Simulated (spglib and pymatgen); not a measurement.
Given:

```yaml
crystal:
  lattice:
    - [4.70033, 0.00000, 0.00000]
    - [0.00000, 4.70033, 0.00000]
    - [0.00000, 0.00000, 4.70033]
  atoms:
    - { symbol: Y, position: [0.00000, 0.00000, 0.00000] }
    - { symbol: Sn, position: [0.50000, 0.50000, 0.00000] }
    - { symbol: Sn, position: [0.00000, 0.50000, 0.50000] }
    - { symbol: Sn, position: [0.50000, 0.00000, 0.50000] }
```

Q: What is the symmetry of this crystal? Give space group, standard cell and sites.

A: Cubic, point group m-3m, Pearson symbol cP4, Cu3Au type structure; the primitive cell holds 4 atoms. Sites, in one of the equivalent choices of origin:

Space group Pm-3m (No. 221); a = 4.700 Å, b = 4.700 Å, c = 4.700 Å, α = 90.00°, β = 90.00°, γ = 90.00°

| atom | site | symmetry | x | y | z |
|---|---|---|---|---|---|
| Y | 1a | m-3m | 0.0000 | 0.0000 | 0.0000 |
| Sn | 3c | 4/mm.m | 0.0000 | 0.5000 | 0.5000 |

Structure: Materials Project mp-11571, relaxed with DFT. By spglib and pymatgen, symprec 0.01 Å.
